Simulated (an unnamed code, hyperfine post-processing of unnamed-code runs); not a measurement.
# From spin density to shift: 31P in Na2ZrNiP4O14

A spin-polarised calculation (DFT, r2SCAN, plane-wave PAW, default files (PAW set soft_2), collinear spin, scalar-relativistic; the unnamed code) with all Ni moments parallel (S = 1 each) puts a spin density ρ↑ − ρ↓ of 0.196 e/Å³, counted along the moments, at one P nucleus (2 Ni through links of 137 to 145° (2)). Take g = 2, spin-only moments and Θ = 0 K (a pure Curie law); γ/2π of 31P is 17.2515 MHz/T.

**Task.** Find the contact field, the hyperfine constant and the contact shift at 330 K and 270 K, supposing that the crystal is a paramagnet with these local moments at both.

1. A spin density ρ_s carries a moment density μB ρ_s, and the contact field is B_c = (2μ₀/3) μB ρ_s. For 1 e/Å³ that is 7.769 T, so B_c = 1.523 T.

2. With H = A S·I summed over the ions, A = γB_c/(2πS) = 17.2515 × 1.523 / 1 = 26.3 MHz.

3. In a field B0 the paramagnet reaches only a fraction of saturation, M/M_sat = g μB (S + 1) B0 / [3 k_B (T − Θ)]. At 330 K this is 2.7140e-03 per tesla, or 0.638 % at 2.35 T.

4. The shift is that fraction of B_c over B0, so B0 drops out: δ = 1.523 × 2.7140e-03 × 10⁶ = 4130 ppm at 330 K.

5. At 270 K it scales by (330 − Θ)/(270 − Θ) = 1.222, to 5050 ppm.

6. The sign says that the spin at the nucleus is parallel to the Ni moments, as where half-filled orbitals delocalise onto the site. Over this level and the 2 others of the session's ladder with the same moment and an open gap (any hybrids aside), the field runs from 1.34 to 1.52 T. Orbital and pseudocontact parts are not included.

Measured cost of this study's runs, whether or not they are used above (unnamed code, Na2ZrNiP4O14, 22 atoms), all on 8 threads of Intel Xeon Platinum 8259CL at 2.50GHz (Skylake/Cascade Lake), shared host:

| run | level | k-mesh | cutoff | wall time |
| --- | --- | --- | --- | --- |
| relaxation of atoms and fields at the nuclei | r2SCAN, spin-polarised | 3×3×3 | 500 eV | 5.1 min |
| SCF and fields at the nuclei | r2SCAN, spin-polarised | 3×4×3 | 500 eV | 78 s |
| SCF and fields at the nuclei | LDA+U, spin-polarised | 3×4×3 | 420 eV | 40 s |
| SCF and fields at the nuclei | PBEsol+U, spin-polarised | 3×4×3 | 420 eV | 38 s |

[Hosts, paths, dates, database ids (printed as entryN), source tags and the programs' standing remarks are cut or masked in the printed files.]
